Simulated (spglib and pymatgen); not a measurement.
Space group Immm (No. 71); a = 4.4256 Å, b = 9.0168 Å, c = 16.1059 Å, α = 90.00°, β = 90.00°, γ = 90.00°

```
atom  site  symmetry       x       y       z
----  ----  --------  ------  ------  ------
Yb      4g       m2m  0.0000  0.2588  0.0000
Yb      4j       mm2  0.0000  0.5000  0.2031
Ge      4j       mm2  0.5000  0.0000  0.0798
Ge      4i       mm2  0.0000  0.0000  0.4247
Ge      8l       m..  0.0000  0.1470  0.1939
Pd      8l       m..  0.0000  0.2470  0.3521
```

Task: Do the factor-group analysis of the Γ-point phonons.

Result: Point group mmm, 16 atoms in the primitive cell, 48 modes. Γ = 8Ag + 3B1g + 5B2g + 8B3g + 2Au + 8B1u + 8B2u + 6B3u. Acoustic: B1u + B2u + B3u. IR active: 7B1u + 7B2u + 5B3u. Raman active: 8Ag + 3B1g + 5B2g + 8B3g. Silent: 2Au. (Labels as in phonopy's character tables, standard setting.)

The structure is the DFT-relaxed one (GGA, GGA+U or r2SCAN) of Materials Project entry mp-1189703. By spglib and pymatgen, symprec 0.01 Å.
